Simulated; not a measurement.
# PbS2 monolayer (2H): a soft mode frozen in, part 3 of 3

Which phase does PbS2 monolayer (2H) fall into along its unstable mode, and how much energy does it gain?

DFT LDA, scalar-relativistic, plane waves, PAW.

So far. Step 5 (Energy along the mode, all amplitudes (two of the runs …): The lowest of the steps tried is at 0.32 Å, 30.4 meV/atom below the parent; the bottom of the well need not coincide with a step. Step 7 (The new phase in its own primitive cell): The largest force component left is 0.32 meV/Å, within the tolerances set.

## (8) Modes of the new phase, k-mesh 9×9×1, occupations fixed

A relaxed structure may still be a saddle point, so its zone-centre modes are computed. The response to a homogeneous field gives the Born charges and the dielectric tensor, and its change with displacement the Raman tensors.

File input.yaml:

```yaml
crystal:
  lattice:
    - [3.7494267407, -1.0e-10, 0.0]
    - [-1.8747133703, 3.2470988071, 0.0]
    - [0.0, 0.0, 30.0]
  atoms:
    - { symbol: Pb, position: [0.2222222222, 0.4444444445, 0.3333333333] }
    - { symbol: S, position: [0.5555555555, 0.1111111111, 0.3844137426] }
    - { symbol: S, position: [0.8888888889, 0.7777777778, 0.2822529241] }
  periodic: [true, true, false]
kpoints:
  mp_grid: { grid: [9, 9, 1] }
hamiltonian:
  xc: lda
scf:
  occupations: { method: fixed }
output:
  eigenvalues: true
phonons:
  method: dfpt
  dielectric: true
  raman: true
```

Run with:

```console
$ dft run input.yaml --threads 8 --pin off --max-ram 14336MiB --backend cpu --events-out ev --progress --plain --runs-dir out
```

Numbers of over 12 decimals in the logs are rounded to 6 here.

Log:

```text
Warning: phonons.dielectric: true without phonons.rigid_motions: the static dielectric tensor ε⁰ will be withheld (ε∞, Z* and the rows of modes are given); for a crystal or a slab, whose only rigid motions are the translations, set phonons.rigid_motions: translations
[...]
Crystal: 3 atoms, lattice volume = 365.243 Å³
Basis set: ecut = 420 eV, 7157 PW (Γ), exchange–correlation on 54×54×432 points (8 copies of the dense FFT grid, shifted against one another)
Bands: 17, of which v1, the nominal top of the filled ones, is band 13 counted from 1 (12 counted from 0)
Symmetry: 12 space group operations
k-points: 25 of 81 (irreducible under 2 space group operations, time reversal used)
[...]
SCF iter   1: F=—  HF=-13341.187350 eV  |F-HF|=—  |Δ(HF+E_count)|=         —  Δρ=2.82e-3  dr2=3.44e-2  ethr=1.77e-3  ⟨swp⟩=7.8  Hψ=2853  notcnv=0  defer=43
[...]
SCF iter   9: F=-13341.178072 eV  HF=-13341.178072 eV  |F-HF|=9.28e-11  |Δ(HF+E_count)|=  3.04e-10  Δρ=1.13e-7  dr2=7.03e-11  ethr=1.00e-12  ⟨swp⟩=24.4  Hψ=5801  notcnv=0
SCF 1 converged in 9 iterations: F = -13341.178072 eV  dr2 = 7.03e-11
[...]
NSCF: frozen V_eff on 2 k-points
DFPT response loops at Γ: preconditioner auto → none (the input reference at scf.mixing.eps_inf says where Resta's filter doesn't serve); β = 0.50; Broyden in place of MSR1
── the response to a field inside a basis, on 16×16×2 k-points: an SCF that follows is theirs, and a resumed run solves both again ──
Bands: 14, of which v1, the nominal top of the filled ones, is band 13 counted from 1 (12 counted from 0)
k-points: 136
[...]
Eigensolver: Dense (136 Hₖ)
SCF iter   1: F=—  HF=-13341.174189 eV  |F-HF|=—  |Δ(HF+E_count)|=         —  Δρ=4.61e-5  dr2=2.08e-6  ethr=1.00e-1
[...]
SCF iter   6: F=-13341.174190 eV  HF=-13341.174190 eV  |F-HF|=5.46e-12  |Δ(HF+E_count)|=  2.18e-11  Δρ=3.63e-8  dr2=2.82e-12  ethr=1.00e-12
SCF 1 converged in 6 iterations: F = -13341.174190 eV  dr2 = 2.82e-12
[...]
SCF converged after 9 iterations
Free energy (F): -13341.178072 eV
[...]
Internal energy: -13341.178072 eV  (E = F + TS)
E sigma→0 (E₀):  -13341.178072 eV
Fermi energy:    -6.814197 eV
[...]
--- Band table (eV; the first three rows and the last of 25) ---
  k-point 0: bands = [... 9 lower, -7.4285, -7.4285, -6.8189, -6.8189, -5.5578, -3.3166, -1.4557, -1.4557]
  k-point 1: bands = [... 9 lower, -7.7840, -7.6847, -7.3822, -6.8142, -5.1303, -2.7130, -1.7279, -1.1950]
  k-point 2: bands = [... 9 lower, -8.3149, -8.1997, -7.5738, -6.8690, -5.1288, -2.3765, -1.0743, -0.7146]
  k-point 24: bands = [... 9 lower, -9.7526, -8.7269, -7.8255, -7.1454, -5.1673, -1.4575, -1.0758, -0.3763]
--- Phonons (Γ-DFPT): 4 representative perturbations + reference, on 25 of 81 k-points (Σ response iterations 21) ---
  k mesh reduced under 2 symmetry operations, with k and −k counted as one. Each operation leaves every solved perturbation unchanged. A smaller set is not considered because the run solves the response to a homogeneous field
  ASR residual: 3.568e-4 → 0.000e0 eV/Å²; symmetrization residual: 5.692e-5 eV/Å²
  ASR residual per site (eV/Å²): 3.57e-4 2.55e-4 2.55e-4
  Γ frequencies (cm⁻¹): 0.00 0.00 0.00 154.02 154.02 162.82 162.82 277.53 295.72
  ε∞ (high-frequency dielectric tensor):
        3.116513    -0.000000     0.000000
       -0.000000     3.116513     0.000000
        0.000000     0.000000     1.165000
  α∞ (the layer's polarisability for a field applied outside it; Å, Gaussian; ε∞ is over the cell's 30.000 Å):
        5.052803    -0.000000     0.000000
       -0.000000     5.052803     0.000000
        0.000000     0.000000     0.393909
  ε⁰ (static dielectric tensor): not given — the deck does not say what the cell's rigid motions are, and on a molecule in a box or a wire the rigid rotations would enter the sum over the modes at Γ. For a crystal or a slab, whose only rigid motions are the translations, set phonons.rigid_motions: translations.
  Born effective charges Z* (e; rows j = field, columns β = displacement):
    site 0:
         5.18550   -0.00000    0.00000
        -0.00000    5.18550    0.00000
         0.00000    0.00000    0.29712
    site 1:
        -2.59275    0.00000   -0.00000
         0.00000   -2.59275   -0.00000
        -0.00000   -0.00000   -0.14856
    site 2:
        -2.59275    0.00000   -0.00000
         0.00000   -2.59275   -0.00000
        -0.00000   -0.00000   -0.14856
  Z* charge neutrality: 3.663e-3 e pre-enforcement
  solved inside a basis spanned on kpoints, on 16×16×2 k-points transformed towards the longest dipole: ε∞ is read to err by 1.4e-2, Z* by 5.5e-2 e (field_mesh: kpoints solves on kpoints); Z* is corrected for what the basis lacks
  Raman tensors (in the event stream and the table raman_tensors.tsv): an entry may err by 1.3e-1 Å², one of the second-order susceptibility by 2.5e-19 pm/V (basis, points and sum rule); their sum over the sites missed zero by 7.105e-15 Å² ahead of its enforcement
  optical modes at Γ without the LO–TO term, one row a degenerate level:
      ω (cm⁻¹)  modes    IR ((D/Å)²/amu)  static Raman (Å⁴/amu)  depolarisation
        154.02      2             0.0000               132.8991           0.750
        162.82      2            25.3380                 0.0000               —
        277.53      1             0.0000              4241.7715           0.119
        295.72      1             0.0416                 0.0000               —
```

The job ended after 3.9 min (8 threads of Arm Neoverse V2, shared host; peak memory 3.7 GiB).

Numbers from this step:

```
sum-rule residual before enforcement                    : 3.57e-4 eV/Å²
miss of the charge sum rule                             : 0.003663 e
estimated error of the dielectric tensor                : 0.01424
estimated error of the Born charges                     : 0.05544 e
point group                                             : -3m
highest optical mode at the zone centre (no LO-TO term) : 295.7 cm⁻¹
lowest optical zone-centre mode                         : 154.0 cm⁻¹
largest Born charge (third of the trace)                : 3.556 e
```

Without the LO-TO term. Patterns of degenerate modes are one choice out of their space. The modes at Γ (shares of kinetic energy by element, %):

| mode | frequency (cm⁻¹) | symmetry | Pb % | S % |
| --- | --- | --- | --- | --- |
| 1 | 0.0 | acoustic | 76 | 24 |
| 2 | 0.0 | acoustic | 76 | 24 |
| 3 | 0.0 | acoustic | 76 | 24 |
| 4 | 154.0 | Eg | 0 | 100 |
| 5 | 154.0 | Eg | 0 | 100 |
| 6 | 162.8 | Eu | 24 | 76 |
| 7 | 162.8 | Eu | 24 | 76 |
| 8 | 277.5 | A1g | 0 | 100 |
| 9 | 295.7 | A2u | 24 | 76 |

Displacements in mode 4 (154.0 cm⁻¹), the largest set to 1:
```
Pb1  0.00  0.00  0.00
S2   1.00  0.76  0.00
S3  -1.00 -0.76  0.00
```

Displacements in mode 6 (162.8 cm⁻¹), the largest set to 1:
```
Pb1 -0.03 -0.31  0.00
S2   0.09  1.00  0.00
S3   0.09  1.00  0.00
```

High-frequency dielectric tensor, averaged over the cell of height 30.0 Å or as lengthened by the program, vacuum included. Tensor:

```
       x      y      z
x  3.116      0      0
y      0  3.116      0
z      0      0  1.165
```

Born charge (rows field, columns displacement) (e), principal values of the symmetric part by kind of site:

| atom | atoms with these values | low | middle | high | mean |
| --- | --- | --- | --- | --- | --- |
| Pb1 | 1 | 0.30 | 5.19 | 5.19 | 3.56 |
| S2 | 2 | -2.59 | -2.59 | -0.15 | -1.78 |

In full for Pb1:

```
5.19 0.00 0.00
0.00 5.19 0.00
0.00 0.00 0.30
```

Transverse modes. Lines of the infrared spectrum (strongest = 100):

| position (cm⁻¹) | label | relative intensity |
| --- | --- | --- |
| 154 | Eg | 0.0 |
| 163 | Eu | 100 |
| 278 | A1g | 0.0 |
| 296 | A2u | 0.2 |

Activity x (w_L - w)^4 (n + 1)/w, 532 nm, 300 K; the tensors are static ones, while 532 nm light lies above the computed direct gap, where resonance would change the heights. Raman lines, with heights relative to the strongest:

```csv
position (cm⁻¹),label,relative intensity
154,Eg,8.2
163,Eu,0.0
278,A1g,100
296,A2u,0.0
```

Before it was imposed, the acoustic sum rule was missed by 3.6e-4 eV/Å² and the charge sum rule by 0.0037 e. Small misses are needed for a sound result but don't prove that mesh and cutoff are converged. The lowest optical mode is real, 154 cm⁻¹.

## (9) Results

- unstable mode of the parent: q = (0, 0, 0), 142i cm⁻¹
- depth at the lowest point sampled: 30.4 meV/atom
- largest atomic shift at that point: 0.32 Å
- space group reached (within 0.01 Å): P-3m1
- energy gained over the parent (first relaxation, on the mesh of the frozen mode): 220 meV/atom
- area per atom, phase reached: 4.06 Å²
- gap on the k-mesh, phase reached: 0.697 eV
- lowest optical zone-centre mode, phase reached: 154 cm⁻¹
- highest optical mode at the zone centre (no LO-TO term), phase reached: 296 cm⁻¹

Along this mode the structure falls into P-3m1, 220 meV/atom below the parent. At the parent's cell the well is 30.43 meV/atom deep on the steps tried, with its lowest point at a shift of 0.32 Å. Relaxing atoms and cell changes the gain by +189.97 meV/atom against the lowest step (energies at zero smearing). Most of the total comes from this relaxation. The new phase has no imaginary mode at the zone centre of its cell; other wavevectors were not checked. Of the 4 patterns followed to their end from this parent, this one reaches the lowest energy. Each path keeps the symmetry of its pattern, so a lower phase may lie along a pattern not tried. In a sheet or slab the interpolated bending branch near Γ is rough, since the rotational sum rule isn't imposed. Dielectric tensors refer to the cell with its vacuum. Spin-orbit coupling is left out, which can matter for the heavy elements here. The starting cell was built on a prototype and not taken from a measurement.

[Logs are printed without paths, hosts, clocks, repeated set-up lines and the standing remarks that a program may print on its own settings, such as how far it seeks lower states.]

[Hosts, paths, dates, database ids (printed as entryN), source tags and the programs' standing remarks are cut or masked in the printed files.]
